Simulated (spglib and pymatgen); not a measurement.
# Y2H2C in P-3m1

Space group P-3m1 (No. 164); a = 3.6659 Å, b = 3.6659 Å, c = 5.9976 Å, α = 90.00°, β = 90.00°, γ = 120.00°

| atom | site | symmetry | x | y | z |
|---|---|---|---|---|---|
| Y | 2d | 3m. | 0.3333 | 0.6667 | 0.2247 |
| H | 2d | 3m. | 0.6667 | 0.3333 | 0.3903 |
| C | 1a | -3m. | 0.0000 | 0.0000 | 0.0000 |

Describe the stacking of atomic layers parallel to (100) and the surface mesh of an ideal cut.

Surface mesh 3.666 Å × 5.998 Å, angle 90.0°, area 21.99 Å². The stacking repeats (up to a lateral shift) every 3.175 Å. Layers (atoms within 0.1 Å grouped), per mesh:

```json
[
 {"layer": "1", "height (Å)": "0.00", "atoms": "C", "gap to next (Å)": "1.06"},
 {"layer": "2", "height (Å)": "1.06", "atoms": "H Y", "gap to next (Å)": "1.06"},
 {"layer": "3", "height (Å)": "2.12", "atoms": "H Y", "gap to next (Å)": "1.06"}
]
```

Structure: Materials Project mp-644278, relaxed with DFT. (spglib and pymatgen; tolerance 0.01 Å.)
